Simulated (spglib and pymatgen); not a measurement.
```cif
data_Ge6La10
_chemical_formula_sum 'La10 Ge6'
_space_group_name_H-M_alt 'P63/mcm'
_space_group_IT_number 193
_space_group_name_Hall '-P 6c 2'
_cell_length_a 9.01628
_cell_length_b 9.01628
_cell_length_c 6.96326
_cell_angle_alpha 90.000
_cell_angle_beta 90.000
_cell_angle_gamma 120.000
loop_
_atom_site_label
_atom_site_type_symbol
_atom_site_symmetry_multiplicity
_atom_site_Wyckoff_symbol
_atom_site_fract_x
_atom_site_fract_y
_atom_site_fract_z
_atom_site_occupancy
La1 La 4 d 0.33333 0.66667 0.00000 1
La2 La 6 g 0.24942 0.24942 0.25000 1
Ge1 Ge 6 g 0.60824 0.60824 0.25000 1
```

**Question.** List the strongest reflections for Fe Kα radiation (λ = 1.93735 Å).

**Answer.** Simulated powder pattern, Fe Kα, λ = 1.93735 Å (kinematic, ideal powder, no thermal factors, no anomalous dispersion; the 30 strongest lines at most, above 1 %, up to 2θ = 90°):

| 2θ (°) | I/Imax (%) | hkl |
|---|---|---|
| 14.25 | 4.3 | (1 0 -1 0) |
| 28.73 | 13 | (2 0 -2 0) |
| 29.66 | 8.7 | (1 1 -2 1) |
| 32.31 | 16 | (0002) |
| 35.47 | 30 | (1 0 -1 2) |
| 38.32 | 37 | (2 1 -3 0) |
| 41.16 | 100 | (1 1 -2 2) |
| 41.77 | 100 | (2 1 -3 1) |
| 43.70 | 49 | (3 0 -3 0) |
| 43.78 | 3.8 | (2 0 -2 2) |
| 55.86 | 6.9 | (3 1 -4 1) |
| 59.50 | 2.9 | (4 0 -4 0) |
| 61.59 | 24 | (2 2 -4 2) |
| 63.57 | 6.9 | (3 1 -4 2) |
| 64.14 | 29 | (2 1 -3 3) |
| 67.62 | 13 | (0004) |
| 67.88 | 15 | (3 2 -5 1) |
| 69.29 | 11 | (4 1 -5 0) |
| 69.35 | 20 | (4 0 -4 2) |
| 75.43 | 3.0 | (3 1 -4 3) |
| 78.53 | 4.5 | (4 1 -5 2) |
| 80.49 | 9.4 | (2 1 -3 4) |
| 82.06 | 7.8 | (4 2 -6 0) |
| 82.52 | 6.9 | (3 3 -6 1) |
| 84.05 | 16 | (3 0 -3 4) |
| 85.66 | 13 | (5 0 -5 2) |
| 86.17 | 8.3 | (3 2 -5 3) |
| 87.37 | 4.5 | (5 1 -6 0) |
| 89.19 | 7.3 | (3 3 -6 2) |
| 89.59 | 8.8 | (5 1 -6 1) |

Structure: Materials Project mp-1188469, relaxed with DFT. Analysis: spglib and pymatgen, 0.01 Å.
